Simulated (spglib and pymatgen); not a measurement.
# PrMgPd structure problem

PrMgPd: hexagonal, a = 7.6871 Å, b = 7.6871 Å, c = 4.1060 Å, α = 90.00°, β = 90.00°, γ = 120.00°.

Give the spacings of the planes (2 2 -1) and (301) and the angle between them.

d(2 2 -1) = 1.741 Å, d(301) = 1.952 Å, angle between normals 60.8°; both lie in the zone [2 -5 -6].

Compute d for (-1 -1 3) and (323) and their interplanar angle.

d(-1 -1 3) = 1.289 Å, d(323) = 1.019 Å, angle between normals 61.4°; both lie in the zone [-9 12 1].

Give the spacings of the planes (133) and (3 -2 2) and the angle between them.

d(133) = 1.100 Å, d(3 -2 2) = 1.591 Å, angle between normals 50.0°; both lie in the zone [12 7 -11].

The structure is the DFT-relaxed one (GGA, GGA+U or r2SCAN) of Materials Project entry mp-1080740. (spglib and pymatgen; tolerance 0.01 Å.)
